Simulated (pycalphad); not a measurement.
Freezing of Mg-Al-Mn alloys with rising Mn

Source of the numbers: pycalphad with the COST 507 light-alloy database (1999); pressure 1 atm. These are 1990s assessments: newer ones move some temperatures and phases. Phase fractions are per mole of atoms.

Scheil-Gulliver runs (no diffusion in the solid, steps of 4 K) beside full equilibrium.

```json
[
 {"alloy": "Mg-14.32Al-0.21Mn (at.%)", "liquidus (K)": "954", "Scheil, half solid (K)": "779", "Scheil, 80 % solid (K)": "at the invariant end", "Scheil, invariant end (K)": "709", "liquid left at that end": "0.31", "equilibrium solidus (K)": "709"},
 {"alloy": "Mg-14.32Al-0.56Mn (at.%)", "liquidus (K)": "1054", "Scheil, half solid (K)": "784", "Scheil, 80 % solid (K)": "at the invariant end", "Scheil, invariant end (K)": "709", "liquid left at that end": "0.30", "equilibrium solidus (K)": "709"},
 {"alloy": "Mg-14.32Al-0.84Mn (at.%)", "liquidus (K)": "1101", "Scheil, half solid (K)": "787", "Scheil, 80 % solid (K)": "at the invariant end", "Scheil, invariant end (K)": "709", "liquid left at that end": "0.29", "equilibrium solidus (K)": "709"}
]
```
